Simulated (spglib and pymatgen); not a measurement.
Cs3IO in P6₃/mmc

Space group P6₃/mmc (No. 194); a = 8.1154 Å, b = 8.1154 Å, c = 7.2073 Å, α = 90.00°, β = 90.00°, γ = 120.00°

```
atom  site  symmetry       x       y       z
----  ----  --------  ------  ------  ------
Cs      6h       mm2  0.1554  0.3108  0.2500
I       2d      -6m2  0.6667  0.3333  0.2500
O       2a      -3m.  0.0000  0.0000  0.0000
```

**Question.** Decompose the zone-centre vibrations into irreducible representations and say which are IR or Raman active.

**Answer.** Point group 6/mmm, 10 atoms in the primitive cell, 30 modes. Γ = A1g + A2g + 2B1g + E1g + 3E2g + 3A2u + B1u + 2B2u + 4E1u + 2E2u. Acoustic: A2u + E1u. IR active: 2A2u + 3E1u. Raman active: A1g + E1g + 3E2g. Silent: A2g + 2B1g + B1u + 2B2u + 2E2u. (Labels as in phonopy's character tables, standard setting.)

**Question.** State what symmetry allows for the dielectric, piezoelectric and elastic tensors.

**Answer.** 
```
Item                                                                                   Result
------------------------  -------------------------------------------------------------------
Point group                                                                             6/mmm
Centre of inversion                                                                       yes
Chiral (Sohncke) group                                                                     no
Spontaneous polarisation                                                            forbidden
Dielectric tensor                                       2 independent; non-zero ε11, ε22, ε33
Piezoelectric tensor                                                                 all zero
Elastic tensor            5 independent; non-zero C11, C12, C13, C22, C23, C33, C44, C55, C66
```

(Cartesian frame: a along x, b in the xy plane; Voigt indices.)

Coordinates from mp-1206444 of the Materials Project (computed, not measured). Worked out with spglib and pymatgen to 0.01 Å.
